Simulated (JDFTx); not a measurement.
An input for JDFTx (a modified build) (Ba2Cd(001), linear PCM (GLSSA13), water, 2 M NaF; bohr, hartree) and the course of its log:

```
lattice \
  8.1035046704 0.0000000000 0.0000000000 \
  0.0000000000 8.1035046704 0.0000000000 \
  0.0000000000 0.0000000000 52.5343862646
coords-type Lattice
ion Ba 0.0000000000 0.0000000000 -0.2116452740 0
ion Ba 0.0000000000 0.0000000000 -0.0664621000 0
ion Ba 0.5000000000 0.5000000000 0.0664621000 0
ion Ba 0.5000000000 0.5000000000 0.2116452740 0
ion Cd 0.5000000000 0.5000000000 -0.1390536870 0
ion Cd 0.0000000000 0.0000000000 0.1390536870 0
ion-species pseudo/ba_pbe_v1.upf
ion-species pseudo/cd_pbe_v1.upf
elec-cutoff 20 100
elec-ex-corr gga-PBE
coulomb-interaction Slab 001
coulomb-truncation-embed 0 0 0
kpoint-folding 6 6 1
elec-smearing Fermi 0.01
elec-n-bands 44
electronic-scf nIterations 100 energyDiffThreshold 1e-08
fluid LinearPCM
pcm-variant GLSSA13
fluid-solvent H2O
fluid-cation Na+ 2
fluid-anion F- 2
fluid-minimize nIterations 400 knormThreshold 1e-12
wavefunction read vac.wfns
elec-initial-eigenvals vac.eigenvals
dump-name f0.$VAR
dump End State Ecomponents EigStats BandEigs Forces ElecDensity IonicPositions Fillings Kpoints Dtot FluidDebug BoundCharge FluidDensity
```

```
[one cycle in 5 is shown, and the last three; fluid-solver lines are left out]
	FillingsUpdate:  mu: -0.069626854  nElectrons: 64.000000
SCF: Cycle:  0   F: -197.278915707972885   dF: -3.520e-03   |Residual|: 7.146e-03   |deigs|: 1.134e-03
	FillingsUpdate:  mu: -0.059828587  nElectrons: 64.000000
SCF: Cycle:  5   F: -197.280284728646848   dF: +1.760e-04   |Residual|: 2.686e-03   |deigs|: 2.901e-03
	FillingsUpdate:  mu: -0.057840385  nElectrons: 64.000000
SCF: Cycle: 10   F: -197.278972421676912   dF: +1.456e-03   |Residual|: 3.698e-03   |deigs|: 3.105e-03
	FillingsUpdate:  mu: -0.059273775  nElectrons: 64.000000
SCF: Cycle: 15   F: -197.280467537444395   dF: -2.381e-03   |Residual|: 2.377e-03   |deigs|: 4.517e-03
	FillingsUpdate:  mu: -0.059498462  nElectrons: 64.000000
SCF: Cycle: 20   F: -197.280866172281577   dF: +2.734e-04   |Residual|: 2.325e-03   |deigs|: 8.528e-04
	FillingsUpdate:  mu: -0.050839482  nElectrons: 64.000000
SCF: Cycle: 25   F: -197.110516036225732   dF: +1.698e-01   |Residual|: 2.727e-02   |deigs|: 1.115e-02
	FillingsUpdate:  mu: -0.059527925  nElectrons: 64.000000
SCF: Cycle: 30   F: -197.275585103799699   dF: +2.108e-03   |Residual|: 6.210e-03   |deigs|: 8.061e-04
	FillingsUpdate:  mu: -0.060351235  nElectrons: 64.000000
SCF: Cycle: 35   F: -197.277827080869400   dF: -1.180e-03   |Residual|: 5.368e-03   |deigs|: 6.046e-03
	FillingsUpdate:  mu: -0.060932398  nElectrons: 64.000000
SCF: Cycle: 40   F: -197.281073399864084   dF: -2.344e-03   |Residual|: 2.335e-03   |deigs|: 3.308e-03
	FillingsUpdate:  mu: -0.058449386  nElectrons: 64.000000
SCF: Cycle: 45   F: -197.279827670621216   dF: -6.388e-04   |Residual|: 3.149e-03   |deigs|: 7.661e-04
	FillingsUpdate:  mu: -0.040054363  nElectrons: 64.000000
SCF: Cycle: 50   F: -197.233528991455302   dF: +4.195e-02   |Residual|: 1.545e-02   |deigs|: 2.087e-02
	FillingsUpdate:  mu: -0.053446744  nElectrons: 64.000000
SCF: Cycle: 55   F: -197.274435744985652   dF: +2.711e-03   |Residual|: 5.681e-03   |deigs|: 1.989e-03
	FillingsUpdate:  mu: -0.060776395  nElectrons: 64.000000
SCF: Cycle: 60   F: -197.281099399030808   dF: -6.964e-03   |Residual|: 3.013e-03   |deigs|: 8.394e-03
	FillingsUpdate:  mu: -0.060917478  nElectrons: 64.000000
SCF: Cycle: 65   F: -197.280945057504198   dF: -7.749e-04   |Residual|: 3.406e-03   |deigs|: 3.685e-03
	FillingsUpdate:  mu: -0.049526817  nElectrons: 64.000000
SCF: Cycle: 70   F: -197.264789439659268   dF: +1.171e-02   |Residual|: 8.827e-03   |deigs|: 6.145e-03
	FillingsUpdate:  mu: -0.039265117  nElectrons: 64.000000
SCF: Cycle: 75   F: -197.230745854784374   dF: +5.002e-02   |Residual|: 1.582e-02   |deigs|: 2.149e-02
	FillingsUpdate:  mu: -0.055285741  nElectrons: 64.000000
SCF: Cycle: 80   F: -197.277361337387219   dF: +6.175e-04   |Residual|: 4.358e-03   |deigs|: 5.738e-04
	FillingsUpdate:  mu: -0.060508133  nElectrons: 64.000000
SCF: Cycle: 85   F: -197.278177379738196   dF: +2.291e-03   |Residual|: 5.289e-03   |deigs|: 9.046e-04
	FillingsUpdate:  mu: -0.051697305  nElectrons: 64.000000
SCF: Cycle: 90   F: -197.270235046515069   dF: +2.075e-03   |Residual|: 7.206e-03   |deigs|: 1.008e-03
	FillingsUpdate:  mu: -0.040169419  nElectrons: 64.000000
SCF: Cycle: 95   F: -197.229104396833549   dF: +1.372e-02   |Residual|: 1.579e-02   |deigs|: 3.152e-03
	FillingsUpdate:  mu: -0.059596199  nElectrons: 64.000000
SCF: Cycle: 97   F: -197.271005953503220   dF: +8.196e-03   |Residual|: 8.046e-03   |deigs|: 1.636e-03
	FillingsUpdate:  mu: -0.060594065  nElectrons: 64.000000
SCF: Cycle: 98   F: -197.278643460342806   dF: -7.638e-03   |Residual|: 5.162e-03   |deigs|: 1.667e-03
	FillingsUpdate:  mu: -0.045554871  nElectrons: 64.000000
SCF: Cycle: 99   F: -196.909893520309566   dF: +3.687e-01   |Residual|: 3.889e-02   |deigs|: 2.023e-02
SCF: None of the convergence criteria satisfied after 100 iterations.
IonicMinimize: Iter:   0  F: -196.909893520309566  |grad|_K:  0.000e+00
IonicMinimize: Converged (|grad|_K<1.000000e-04).
```

This run gave no converged result. The electronic loop ended without meeting its threshold, so the last energy, levels and forces aren't results.
